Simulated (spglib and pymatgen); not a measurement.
**DySBr in Pmmn**

Space group Pmmn, origin choice 1 (No. 59); a = 4.0681 Å, b = 5.3433 Å, c = 8.5935 Å, α = 90.00°, β = 90.00°, γ = 90.00°

| atom | site | symmetry | x | y | z |
|---|---|---|---|---|---|
| Dy | 2a | mm2 | 0.0000 | 0.0000 | 0.1338 |
| S | 2b | mm2 | 0.0000 | 0.5000 | 0.0796 |
| Br | 2b | mm2 | 0.5000 | 0.0000 | 0.3597 |

What layers does a cut along (110) meet, and what is the surface unit cell?

Surface mesh 6.716 Å × 8.594 Å, angle 90.0°, area 57.71 Å². The stacking repeats (up to a lateral shift) every 3.237 Å. Layers (atoms within 0.1 Å grouped), per mesh:

| layer | height (Å) | atoms | gap to next (Å) |
|---|---|---|---|
| 1 | 0.00 | Br2 S2 | 1.62 |
| 2 | 1.62 | Dy2 | 1.62 |

The structure is the DFT-relaxed one (GGA, GGA+U or r2SCAN) of Materials Project entry mp-28928. (spglib and pymatgen; tolerance 0.01 Å.)
